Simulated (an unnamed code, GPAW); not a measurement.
# Optical response of IrS (model structure), part 3 of 3

Aim: the dielectric function of IrS (model structure), and the optical constants that follow from it. The cell was made here by substitution or stacking, whether or not such a phase is known. It was built so: All Co replaced by Ir and O replaced by S in the P3m1 structure of CoO. The cell is first relaxed with the unnamed code.

GPAW 26.7.0; DFT, PBE, plane-wave PAW (GPAW data sets), scalar-relativistic, RPA, optical limit.

So far. Step 3 (Ground state): There are states at the Fermi level within the smearing, so the occupations stay smeared and the carriers get a Drude term.

### 5. Dielectric function, RPA (continued)

Values under 1 per cm are given as 1; sum at mesh points, not converged in k. Absorption coefficient against photon energy:

```csv
photon energy (eV),E ∥ x (1/cm),E ∥ z (1/cm)
1.01,5.5e5,6.1e5
1.99,7.4e5,8.0e5
3.02,9.8e5,6.9e5
3.98,9.7e5,6.2e5
4.98,7.8e5,5.0e5
6.02,7.4e5,5.9e5
6.99,9.0e5,8.8e5
8.03,1.2e6,1.2e6
9.02,9.1e5,9.2e5
10.03,1.2e6,1.5e6
11.03,1.7e6,2.0e6
12.02,1.7e6,2.0e6
13.00,1.7e6,1.5e6
14.04,1.6e6,1.6e6
14.96,1.7e6,1.6e6
16.03,1.7e6,1.8e6
16.96,1.5e6,1.6e6
18.05,1.2e6,1.2e6
18.97,1.2e6,1.1e6
```

Sum at mesh points, not converged in k. Table of reflectivity at normal incidence by photon energy; read off at these points:

```
photon energy (eV)  E ∥ x (%)  E ∥ z (%)
              0.50       88.1       83.7
              1.00       72.0       75.8
              1.50       71.3       77.0
              2.00       63.7       75.3
              2.50       57.2       63.4
              2.82       63.8       57.0
              3.00       62.8       54.9
              3.50       58.4       49.2
              4.00       57.2       33.1
              4.50       47.1       24.7
              5.00       37.6       17.2
              5.50       18.8       13.7
              6.00       22.1       18.7
              6.50       23.1       22.4
              7.00       23.8       23.4
              7.50       26.6       26.1
              7.73       30.0       24.3
              8.00       29.1       28.7
              8.50       25.7       25.9
              9.00       16.5       17.3
              9.50       17.7       18.8
             10.00       21.0       27.3
             10.50       26.0       31.0
             11.00       30.5       36.8
             11.50       35.4       39.9
             11.63       36.3       41.9
             12.00       34.6       47.1
             12.50       28.4       41.8
             13.00       30.6       31.4
             13.50       30.3       35.9
             14.00       27.9       27.6
             14.50       30.2       30.2
             15.00       28.5       30.5
             15.50       33.3       31.5
             15.83       38.0       33.9
             16.00       37.4       37.6
             16.50       36.2       36.1
             17.00       33.6       39.4
             17.17       31.9       41.3
             17.50       29.2       33.7
             18.00       23.9       26.4
             18.50       20.3       22.2
             19.00       17.2       16.6
             19.50       17.4       15.8
```

The loss function −Im 1/ε at q → 0 has structure finer than the step of the table below, so its rows give means over 0.5 eV, whole bins alone (the curve runs from 0.305 to 19.9 eV). Peaks (eV: height): E ∥ x 5.32: 0.406, 8.77: 0.416, 18.50: 1.43; E ∥ z 18.74: 1.67.

Sum at mesh points, not converged in k. Table of loss function −Im 1/ε at q → 0 by energy loss; means over each step:

```
energy loss (eV)   E ∥ x   E ∥ z
             1.0  0.0195  0.0162
             1.5  0.0288  0.0227
             2.0  0.0476  0.0365
             2.5  0.0559  0.0724
             3.0  0.0627   0.123
             3.5  0.0841   0.174
             4.0   0.112   0.263
             4.5   0.189   0.336
             5.0   0.294   0.324
             5.5   0.364   0.230
             6.0   0.248   0.180
             6.5   0.255   0.184
             7.0   0.226   0.191
             7.5   0.229   0.202
             8.0   0.276   0.225
             8.5   0.358   0.292
             9.0   0.352   0.277
             9.5   0.289   0.218
            10.0   0.244   0.178
            10.5   0.240   0.201
            11.0   0.241   0.191
            11.5   0.265   0.203
            12.0   0.342   0.230
            12.5   0.415   0.349
            13.0   0.385   0.444
            13.5   0.428   0.483
            14.0   0.465   0.519
            14.5   0.492   0.475
            15.0   0.509   0.540
            15.5   0.492   0.553
            16.0   0.569   0.568
            16.5   0.714   0.692
            17.0   0.898   0.794
            17.5    1.10    1.21
            18.0    1.29    1.44
            18.5    1.39    1.62
            19.0    1.30    1.54
            19.5    1.20    1.31
```

Sum at mesh points, not converged in k. Table of Im ε, E ∥ x by photon energy; read off at these points:

```csv
photon energy (eV),without local fields,with local fields
1.0,37.3,37.1
2.0,14.8,14.8
3.0,10.2,10.2
4.0,4.96,5.03
5.0,2.99,2.94
6.0,4.02,3.86
7.0,5.18,4.30
7.6,5.58,4.42
8.0,4.54,3.65
9.0,3.68,2.69
10.0,4.41,3.62
11.0,4.76,4.22
12.0,2.70,2.49
13.0,2.74,2.40
14.0,2.35,1.99
15.0,2.04,1.77
16.0,1.15,1.18
17.0,0.812,0.847
18.0,0.819,0.726
19.0,0.855,0.773
```

From ε follow the optical constants at some laser and lamp lines:

```csv
wavelength (nm),n x,k x,R (%) x,1/α x,n z,k z,R (%) z,1/α z
633,2.03,3.819,65.8,13 nm,1.32,4.039,75.7,12 nm
532,2.35,3.232,56.6,13 nm,1.17,3.190,68.6,13 nm
450,2.00,3.560,63.1,10 nm,1.16,2.559,58.5,14 nm
405,1.52,3.130,62.4,10 nm,1.12,2.174,51.5,15 nm
308,1.04,2.352,57.1,10 nm,1.19,1.508,32.6,16 nm
248,0.96,1.524,37.6,13 nm,1.45,1.003,17.2,20 nm
193,1.51,1.249,23.2,12 nm,1.86,1.184,22.4,13 nm
```

A polished face would reflect 64 % of daylight and look light grey (CIE x = 0.324, y = 0.334 under D65).

### 6. Summary of results

What this shows: At this level (PBE, RPA) IrS is a metal. The mesh is too coarse to trust the carriers' weight, the reflectivity or the colour to better than tens of per cent. The cell shrank by 20.5 % in volume. A polished face would reflect 64 % of daylight and look light grey (CIE x = 0.324, y = 0.334 under D65). The carriers' damping of 0.1 eV is typed, not computed; it shapes the response at the lowest energies. The run has no spin polarisation; magnetic order or correlation, untested here, could change the spectrum. Spin-orbit coupling is left out although heavy atoms are present. In this version of GPAW the matrix elements of the optical limit are incomplete, which can lower ε − 1 by up to a tenth where first-row anions or d states rule, and shift it by more in d metals. GPAW's carrier term has the form −ωp²/(ω + i·rate)², which damps like twice the rate and fails at low energy, so the curves leave the lowest energies out. The sum runs over mesh points 0.17 Å⁻¹ apart with no interpolation, so peaks are partly noise of the mesh, and the Drude plasma energy, a sum over the Fermi surface, isn't converged.

Measured cost of this study's runs, whether or not they are used above (PBE, IrS, 4 atoms), all on 1 thread of Arm Neoverse V2, shared host:

| program | run | k-mesh | cutoff | local-field cutoff | wall time |
| --- | --- | --- | --- | --- | --- |
| unnamed code | cell relaxation | 7×7×4 | 420 eV | – | 30 s |

Each time is that of one step. Some steps read the files of earlier runs, which need not all be listed here.

[Machine, clock and banner lines and Python warnings are left out of the logs.]

[Logs are printed without paths, hosts, clocks, repeated set-up lines and the standing remarks that a program may print on its own settings, such as how far it seeks lower states.]

[Hosts, paths, dates, database ids (printed as entryN), source tags and the programs' standing remarks are cut or masked in the printed files.]
